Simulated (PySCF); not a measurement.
Gas-phase reaction: SiH + HF → SiH₂F

Method: PySCF energies plus ideal-gas RRHO corrections (1 bar). † marks an energy on the PBE0/def2-TZVP geometry and frequencies; other levels use their own. CCSD(T) freezes the core. Open shells (unrestricted): SiH (multiplicity 2, electronic degeneracy 4), SiH₂F (multiplicity 2); the rest are closed-shell singlets. Spin-orbit splitting is ignored; it lowers the true energy and changes the entropy of SiH. SiH₂F: computed as isolated molecules; such fragments, hydroxides, amides, oligomers or adducts are transient or little studied in the gas. CCSD(T) isn't extrapolated to the basis-set limit; its ΔH°(298 K) is -254.8 kJ in def2-SVP and -270.7 kJ in def2-TZVPP. The harmonic model lacks anharmonicity and excited electronic states, which grow with temperature; levels with a mode under 35 cm⁻¹ are left out.

```tsv
level	ΔE electronic, kJ	ΔH°(298 K), kJ	ΔS°(298 K), J/K	ΔG°(2000 K), kJ
CCSD(T)/def2-SVP†	-257	-255	-122	-8
HF/def2-TZVP†	-286	-283	-122	-37
M06-2X/def2-TZVP†	-298	-296	-122	-50
PBE/def2-SVP	-295	-292	-122	-48
PBE/def2-TZVP†	-291	-288	-122	-42
```
ΔH° is lowest at M06-2X/def2-TZVP† and highest at CCSD(T)/def2-SVP†. No reference value is set beside these.
